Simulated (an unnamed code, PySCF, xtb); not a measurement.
Gas-phase reaction R1 → P1, each structure at its B3LYP-D3(BJ)/def2-TZVP stationary point, reached from a drawn start; harmonic modes at that level show minima.
R1, C5H5NO (SMILES O=c1cccc[nH]1) (charge 0, multiplicity 1):
```csv
atom,x (Å),y (Å),z (Å)
O,2.6311,0.3473,0.0968
C,1.4153,0.2383,0.0527
C,0.4456,1.3122,0.0324
C,-0.8903,1.0650,-0.0176
C,-1.3993,-0.2619,-0.0524
C,-0.5093,-1.2861,-0.0343
N,0.8252,-1.0376,0.0157
H,0.8430,2.3164,0.0592
H,-1.5862,1.8951,-0.0315
H,-2.4589,-0.4599,-0.0921
H,-0.8011,-2.3267,-0.0578
H,1.4848,-1.8021,0.0291
```
P1, C5H5NO (SMILES Oc1ccccn1) (charge 0, multiplicity 1):
| atom | x (Å) | y (Å) | z (Å) |
|---|---|---|---|
| O | 2.4958 | 0.1983 | -0.2374 |
| C | 1.1614 | 0.0449 | -0.0919 |
| C | 0.3217 | 1.1018 | -0.4530 |
| C | -1.0378 | 0.9179 | -0.2937 |
| C | -1.5148 | -0.2915 | 0.2112 |
| C | -0.5906 | -1.2691 | 0.5356 |
| N | 0.7286 | -1.1091 | 0.3885 |
| H | 2.9019 | -0.6287 | 0.0612 |
| H | 0.7416 | 2.0190 | -0.8399 |
| H | -1.7253 | 1.7104 | -0.5604 |
| H | -2.5722 | -0.4676 | 0.3480 |
| H | -0.9104 | -2.2264 | 0.9316 |

P less R. No zero-point or thermal terms. One arrangement of each flexible species, with no search for the lowest.

The values were computed with the unnamed code (Gaussian orbitals); PySCF for the D3/D4 terms; xtb for the GFN methods. All values are computed, each at the level named.

Question: One of these levels gives 38.1 meV for the reaction energy. Which one is it?
A. HF/cc-pVDZ
B. GFN1-xTB
C. r2SCAN-D3(BJ)/def2-TZVPP
D. GFN2-xTB

Answer: C, r2SCAN-D3(BJ)/def2-TZVPP. The others give 250.3 (GFN1-xTB), -38.5 (GFN2-xTB), -80.1 (HF/cc-pVDZ)

The unnamed code is an electronic-structure program.
